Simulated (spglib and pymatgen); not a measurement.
Simulated powder pattern, Co Kα, λ = 1.79026 Å (kinematic, ideal powder, no thermal factors, no anomalous dispersion; the 14 strongest lines at most, above 1 %, up to 2θ = 90°):

| 2θ (°) | I/Imax (%) |
|---|---|
| 26.98 | 39 |
| 30.11 | 26 |
| 37.58 | 61 |
| 40.86 | 100 |
| 41.75 | 28 |
| 47.66 | 56 |
| 49.65 | 62 |
| 52.73 | 27 |
| 55.62 | 11 |
| 60.22 | 9.7 |
| 69.42 | 13 |
| 73.80 | 32 |
| 76.22 | 15 |
| 77.76 | 37 |

Task: To which candidate does the pattern belong?
(A) Y(SiAu)2, I4/mmm (No. 139), a = b = 4.2397 Å, c = 10.2080 Å, α = β = γ = 90.00°
(B) CeYIn6, P4/mmm (No. 123), a = b = 4.6854 Å, c = 9.2496 Å, α = β = γ = 90.00°
(C) YGaAu, C2/m (No. 12), a = 10.4516 Å, b = 4.4571 Å, c = 7.1207 Å, α = γ = 90.00°, β = 131.77°
(D) YInAu, P-62m (No. 189), a = b = 7.6744 Å, c = 4.0310 Å, α = β = 90.00°, γ = 120.00°

Result: D, YInAu, P-62m (No. 189), a = b = 7.6744 Å, c = 4.0310 Å, α = β = 90.00°, γ = 120.00°

Other candidates: CeYIn6, DFT-relaxed, Materials Project mp-1226769; Y(SiAu)2, DFT-relaxed, Materials Project mp-570452; YGaAu, DFT-relaxed, Materials Project mp-1215979.

The structure is the DFT-relaxed one (GGA, GGA+U or r2SCAN) of Materials Project entry mp-621176. Worked out with spglib and pymatgen to 0.01 Å.
